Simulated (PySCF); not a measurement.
Gas-phase reaction: 6 AlH(CH3)2 = 3 Al2H6 + 4 C3H6 (cyclic)

Computed with PySCF and rigid-rotor harmonic-oscillator thermochemistry at 1 bar. † marks an energy on the PBE0/def2-TZVP geometry and frequencies; other levels use their own. MP2 freezes the core. 6-31G* has spherical d functions here. All species are closed-shell singlets. B3LYP is the form with VWN-RPA correlation. AlH(CH3)2, Al2H6: computed as isolated molecules; such fragments, hydroxides, amides, oligomers or adducts are transient or little studied in the gas. MP2 isn't extrapolated to the basis-set limit.

MP2/def2-TZVPP† gives ΔH°(298 K) = 542 kJ.

Question: What do B3LYP/6-31G*, ωB97M-V/def2-TZVP†, PBE0/def2-QZVP† give?

Answer: B3LYP/6-31G*: 508 kJ; ωB97M-V/def2-TZVP†: 541 kJ; PBE0/def2-QZVP†: 515 kJ. For scale, ΔH°(298 K) is 542 kJ at this level, 541 kJ at ωB97M-V/def2-TZVP†, and runs from 413 to 560 kJ over the 19 levels computed.
